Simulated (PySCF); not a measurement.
Gas-phase reaction: 2 TaCl3NH + N2H2 + 2 Cl → 2 TaCl4NH2 + N2

Energies from PySCF, thermal terms from the rigid-rotor harmonic-oscillator model, ideal gas at 1 bar. † marks an energy on the PBE0/def2-TZVP geometry and frequencies; other levels use their own. MP2 freezes the core. Open shells (unrestricted): Cl (multiplicity 2); the rest are closed-shell singlets. Spin-orbit splitting is ignored; it lowers the true energy and changes the entropy of Cl. B3LYP is the form with VWN-RPA correlation. Ta: scalar-relativistic def2 core potential, no spin-orbit coupling. TaCl3NH, TaCl4NH2: computed as isolated molecules; such fragments, hydroxides, amides, oligomers or adducts are transient or little studied in the gas. MP2 isn't extrapolated to the basis-set limit.

| level | ΔH°(298 K), kJ |
|---|---|
| B3LYP/def2-TZVP† | ___ |
| BLYP/def2-TZVP† | -793 |
| MP2/def2-SVP† | -803 |
| PBE/def2-SVP | ___ |
| PBE0/def2-SVP† | -847 |
| PBE0/def2-TZVP | ___ |
| r2SCAN/def2-TZVP† | -881 |
| LDA/def2-TZVP† | -974 |
| ωB97X-V/def2-TZVP† | ___ |

Question: Complete the blanks.

Answer: 
- B3LYP/def2-TZVP†, ΔH°(298 K), kJ: -808
- PBE/def2-SVP, ΔH°(298 K), kJ: -858
- PBE0/def2-TZVP, ΔH°(298 K), kJ: -845
- ωB97X-V/def2-TZVP†, ΔH°(298 K), kJ: -864
